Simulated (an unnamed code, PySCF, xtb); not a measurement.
Homolysis of single bonds, series Al Br-NH2. Isolated molecules, 0 K electronic values unless said otherwise. Strings in code marks are SMILES.

Quantity: homolytic bond dissociation enthalpy at 298 K (no spin–orbit term), in kcal/mol. Enthalpy corrections at 298 K come from GFN2-xTB frequencies (xtb).

Level 1: frozen-core MP2/cc-pVTZ // PBE0-D3(BJ)/def2-TZVP (unnamed code)
Level 2: B3LYP/6-311+G** (LANL2DZ on Br) // PBE0-D3(BJ)/def2-TZVP (PySCF)
Level 3: PBE/6-31G* // PBE0-D3(BJ)/def2-TZVP (PySCF)
Level 4: HF/STO-3G // PBE0-D3(BJ)/def2-TZVP (PySCF)

| species | level 1 | level 2 | level 3 | level 4 |
|---|---|---|---|---|
| Al–Br bond of `[NH2][Al]([Br])[Br]`, giving `[Br]` and `[NH2][Al][Br]` | 106.9 | 90.4 | 99.9 | 108.7 |
| Al–Br bond of `[NH2][Al]([NH2])[Br]`, giving `[Br]` and `[NH2][Al][NH2]` | 110.4 | 96.1 | 104.5 | 118.1 |
| N–Al bond of `[NH2][Al]([Br])[Br]`, giving `[Br][Al][Br]` and `[NH2]` | 109.9 | 98.2 | 98.8 | 95.9 |
